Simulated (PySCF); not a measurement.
Gas-phase reaction: 2 (CH3)3Si + 3 C4H10 (isobutane) = 2 (CH3)3SiH + 4 C3H7 (i-propyl)

Computed with PySCF (xtb for GFN2) and rigid-rotor harmonic-oscillator thermochemistry at 1 bar. † marks an energy on the PBE0/def2-TZVP geometry and frequencies; other levels use their own. Open shells (unrestricted): (CH3)3Si (multiplicity 2), C3H7 (i-propyl) (multiplicity 2); the rest are closed-shell singlets. GFN2 has no spin-polarisation term. B3LYP is the form with VWN-RPA correlation. (CH3)3Si: computed as isolated molecules; such fragments, hydroxides, amides, oligomers or adducts are transient or little studied in the gas. The harmonic model lacks anharmonicity and excited electronic states, which grow with temperature; levels with a mode under 35 cm⁻¹ are left out. Internal rotation in (CH3)3Si, C4H10 (isobutane), (CH3)3SiH, C3H7 (i-propyl) is treated as a harmonic vibration of one conformer, which makes the entropy rough.

| level | ΔE electronic, kJ | ΔH°(298 K), kJ | ΔS°(298 K), J/K | ΔG°(1200 K), kJ |
|---|---|---|---|---|
| B3LYP/def2-TZVP† | 377 | 326 | 285 | -29 |
| BLYP/def2-TZVP† | 365 | 314 | 285 | -41 |
| GFN2-xTB | 594 | 534 | 313 | 141 |
| M06-2X/def2-TZVP† | 459 | 408 | 285 | 53 |
| r2SCAN/def2-TZVP† | 382 | 331 | 285 | -23 |
| LDA/def2-TZVP† | 515 | 465 | 285 | 110 |
ΔH° is lowest at BLYP/def2-TZVP† and highest at GFN2-xTB. No reference value is set beside these.
